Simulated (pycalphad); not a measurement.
# Phase fractions of Ti-5.257Fe (wt.%)

CALPHAD calculation (pycalphad, COST 507 light-alloy database (1999)), 1 atm. The data set is of 1999 and partly superseded. Phase fractions are per mole of atoms. Kinetics are ignored, which matters at the lower temperatures.

| T (K) | LIQUID | BCC_A2 | HCP_A3 | FETI |
|---|---|---|---|---|
| 1900 | 1.000 | - | - | - |
| 1800 | 0.373 | 0.627 | - | - |
| 1700 | - | 1.000 | - | - |
| 1000 | - | 0.730 | 0.270 | - |
| 900 | - | 0.439 | 0.561 | - |
| 800 | - | - | 0.910 | 0.090 |
| 700 | - | - | 0.909 | 0.091 |
| 600 | - | - | 0.909 | 0.091 |
| 500 | - | - | 0.909 | 0.091 |

Database names, with the compositions (at.%) that they take in these runs: FETI: Ti 50 Fe 50. BCC_A2 is bcc; HCP_A3 is hcp.
